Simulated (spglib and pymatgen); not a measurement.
Y(FeSi)2 in I4/mmm

Space group I4/mmm (No. 139); a = b = 3.9507 Å, c = 9.4356 Å, α = β = γ = 90.00°

```json
[
 {"atom": "Y", "site": "2a", "symmetry": "4/mmm", "x": "0.0000", "y": "0.0000", "z": "0.0000"},
 {"atom": "Fe", "site": "4d", "symmetry": "-4m2", "x": "0.0000", "y": "0.5000", "z": "0.2500"},
 {"atom": "Si", "site": "4e", "symmetry": "4mm", "x": "0.0000", "y": "0.0000", "z": "0.3627"}
]
```

In the conventional cell, repeated periodically, the Y atom at (0.0000, 0.0000, 0.0000) of the first cell is replaced by Sc; no atom relaxes.

Question: Which space group has the crystal after this change?

Answer: Tetragonal, point group 4/mmm (order 16, from 16), Pearson symbol tP10. (No energy is implied.) Sites in one of the equivalent settings:

Space group P4/mmm (No. 123); a = 3.951 Å, b = 3.951 Å, c = 9.436 Å, α = 90.00°, β = 90.00°, γ = 90.00°

```json
[
 {"atom": "Sc", "site": "1a", "symmetry": "4/mmm", "x": "0.0000", "y": "0.0000", "z": "0.0000"},
 {"atom": "Fe", "site": "4i", "symmetry": "2mm.", "x": "0.0000", "y": "0.5000", "z": "0.2500"},
 {"atom": "Si", "site": "2h", "symmetry": "4mm", "x": "0.5000", "y": "0.5000", "z": "0.1373"},
 {"atom": "Si", "site": "2g", "symmetry": "4mm", "x": "0.0000", "y": "0.0000", "z": "0.3627"},
 {"atom": "Y", "site": "1d", "symmetry": "4/mmm", "x": "0.5000", "y": "0.5000", "z": "0.5000"}
]
```

The structure is the DFT-relaxed one (GGA, GGA+U or r2SCAN) of Materials Project entry mp-5288. (spglib and pymatgen; tolerance 0.01 Å.)
